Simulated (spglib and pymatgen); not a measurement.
K(BH)3 structure problem

Space group Fm-3m (No. 225); a = 8.900 Å, b = 8.900 Å, c = 8.900 Å, α = 90.00°, β = 90.00°, γ = 90.00°

```
atom  site  symmetry       x       y       z
----  ----  --------  ------  ------  ------
K       8c      -43m  0.2500  0.2500  0.2500
B      24e      4m.m  0.0000  0.0000  0.1374
H      24e      4m.m  0.0000  0.0000  0.2731
```

Task: Which reflections appear in the electron diffraction pattern down [110]?

Result: one of each Friedel pair, out to 0.55 1/Å (kinematic intensities, thin crystal, no double diffraction; above 0.5 % of the strongest):

```json
[
 {"hkl": "1 -1 1", "g (1/Å)": "0.195", "d (Å)": "5.138", "I (%)": "75"},
 {"hkl": "1 -1 -1", "g (1/Å)": "0.195", "d (Å)": "5.138", "I (%)": "75"},
 {"hkl": "002", "g (1/Å)": "0.225", "d (Å)": "4.450", "I (%)": "1.5"},
 {"hkl": "2 -2 0", "g (1/Å)": "0.318", "d (Å)": "3.147", "I (%)": "91"},
 {"hkl": "1 -1 3", "g (1/Å)": "0.373", "d (Å)": "2.683", "I (%)": "2.1"},
 {"hkl": "1 -1 -3", "g (1/Å)": "0.373", "d (Å)": "2.683", "I (%)": "2.1"},
 {"hkl": "2 -2 2", "g (1/Å)": "0.389", "d (Å)": "2.569", "I (%)": "96"},
 {"hkl": "2 -2 -2", "g (1/Å)": "0.389", "d (Å)": "2.569", "I (%)": "96"},
 {"hkl": "004", "g (1/Å)": "0.449", "d (Å)": "2.225", "I (%)": "100"},
 {"hkl": "3 -3 1", "g (1/Å)": "0.490", "d (Å)": "2.042", "I (%)": "3.8"},
 {"hkl": "3 -3 -1", "g (1/Å)": "0.490", "d (Å)": "2.042", "I (%)": "3.8"},
 {"hkl": "2 -2 4", "g (1/Å)": "0.550", "d (Å)": "1.817", "I (%)": "3.8"},
 {"hkl": "2 -2 -4", "g (1/Å)": "0.550", "d (Å)": "1.817", "I (%)": "3.8"}
]
```

Structure: Materials Project mp-23950, relaxed with DFT. Analysis: spglib and pymatgen, 0.01 Å.
